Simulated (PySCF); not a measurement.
Gas-phase reaction: trisilylamine + H2 ⇌ NH2 + 3 SiH3

Method: PySCF energies plus ideal-gas RRHO corrections (1 bar). † marks an energy on the PBE0/def2-TZVP geometry and frequencies; other levels use their own. MP2 freezes the core. 6-31G* has spherical d functions here. Open shells (unrestricted): NH2 (multiplicity 2), SiH3 (multiplicity 2); the rest are closed-shell singlets. B3LYP is the form with VWN-RPA correlation. MP2 isn't extrapolated to the basis-set limit.

| level | ΔH°(298 K), kJ |
|---|---|
| B3LYP/def2-TZVP† | 786 |
| HF/6-31G* | 614 |
| HF/def2-TZVP† | 633 |
| MP2/def2-SVP† | ___ |
| MP2/def2-TZVPP† | ___ |
| PBE/def2-SVP | 775 |
| ωB97M-V/def2-TZVP† | ___ |
| ωB97X-V/def2-TZVP† | ___ |

Task: What belongs in the gaps?

Result: 
- MP2/def2-SVP†, ΔH°(298 K), kJ: 814
- MP2/def2-TZVPP†, ΔH°(298 K), kJ: 872
- ωB97M-V/def2-TZVP†, ΔH°(298 K), kJ: 869
- ωB97X-V/def2-TZVP†, ΔH°(298 K), kJ: 861
